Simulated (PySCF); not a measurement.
Job for PySCF: R-HF/STO-3G on C2H6O2 (SMILES OCCO), a point of a torsion scan.

```python
from pyscf import gto, scf, dft, mp
from pyscf.data.elements import chemcore

mol = gto.M(
    atom='''
    O     1.33176867   -0.65165833    0.24602216
    C     0.54986737    0.48391680   -0.06935216
    C    -0.86107662    0.01233993   -0.50470657
    O    -1.00849332   -1.38130662   -0.47888589
    H     2.20789740   -0.36447612    0.51695339
    H     0.47046646    1.13979938    0.80680442
    H     1.02171125    1.05024322   -0.88225126
    H    -1.61560475    0.45163117    0.16043945
    H    -1.06581791    0.36238672   -1.52464493
    H    -0.16455927   -1.75080886   -0.18481515
    ''',
    basis='sto-3g',
    charge=0, spin=0, verbose=3, max_memory=1800)
mf = scf.RHF(mol)
mf.conv_tol = 1e-8
mf.max_cycle = 100
mf.kernel()
if not mf.converged:
    mf = mf.newton().run(mf.mo_coeff, mf.mo_occ)
```

The log:

```
converged SCF energy = -225.951431702526
```

Self-consistency was reached.

Cost: around 0.10 core-seconds (rough).
